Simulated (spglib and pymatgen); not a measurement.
```
NaCdF3
1.0
    2.86312     1.65302     4.99215
   -2.86312     1.65302     4.99215
    0.00000    -3.30605     4.99215
Na Cd F
2 2 6
Direct
  0.70840   0.70840   0.70840
  0.20840   0.20840   0.20840
  0.99742   0.99742   0.99742
  0.49742   0.49742   0.49742
  0.29853   0.60924   0.89042
  0.89042   0.29853   0.60924
  0.60924   0.89042   0.29853
  0.39042   0.10924   0.79853
  0.10924   0.79853   0.39042
  0.79853   0.39042   0.10924
```

Question: Give the reciprocal lattice vectors (with 2π) and the volume of the Brillouin zone.

Answer: rows in 1/Å:
```
 1.0973   0.6335   0.4195
-1.0973   0.6335   0.4195
 0.0000  -1.2670   0.4195
```

Zone volume 1.750 Å⁻³.

Question: How many irreducible k-points remain of a Γ-centred 6×6×6 mesh, with time reversal?

Answer: 32 of 216.

Question: Which high-symmetry points and path would a band plot use?

Answer: One answer among several that fit: the path of Hinuma et al. (seekpath, lattice type hR1): Γ–T, T–H_2, H_0–L, L–Γ, Γ–S_0, S_2–F, F–Γ.

```json
[
 {"point": "Γ", "k1": "0.0000", "k2": "0.0000", "k3": "0.0000"},
 {"point": "T", "k1": "0.5000", "k2": "0.5000", "k3": "0.5000"},
 {"point": "H_2", "k1": "0.7602", "k2": "0.2398", "k3": "0.5000"},
 {"point": "H_0", "k1": "0.5000", "k2": "-0.2398", "k3": "0.2398"},
 {"point": "L", "k1": "0.5000", "k2": "0.0000", "k3": "0.0000"},
 {"point": "S_0", "k1": "0.3699", "k2": "-0.3699", "k3": "0.0000"},
 {"point": "S_2", "k1": "0.6301", "k2": "0.0000", "k3": "0.3699"},
 {"point": "F", "k1": "0.5000", "k2": "0.0000", "k3": "0.5000"}
]
```

Coordinates from mp-4360 of the Materials Project (computed, not measured). Worked out with spglib and pymatgen to 0.01 Å.
